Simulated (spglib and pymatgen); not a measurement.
As₃Pd₄Pb: orthorhombic, a = 3.9357 Å, b = 12.1840 Å, c = 6.2773 Å, α = 90.00°, β = 90.00°, γ = 90.00°.

Problem. Give the spacings of the planes (-2 3 0) and (1 1 -1) and the angle between them.

Solution. d(-2 3 0) = 1.771 Å, d(1 1 -1) = 3.216 Å, angle between normals 128.3°; both lie in the zone [-3 -2 -5].

Problem. Give the spacings of the planes (231) and (103) and the angle between them.

Solution. d(231) = 1.704 Å, d(103) = 1.848 Å, angle between normals 49.7°; both lie in the zone [9 -5 -3].

Problem. Give the spacings of the planes (-1 -2 3) and (133) and the angle between them.

Solution. d(-1 -2 3) = 1.768 Å, d(133) = 1.682 Å, angle between normals 68.5°; both lie in the zone [-15 6 -1].

The structure is the DFT-relaxed one (GGA, GGA+U or r2SCAN) of Materials Project entry mp-1228991. Worked out with spglib and pymatgen to 0.01 Å.
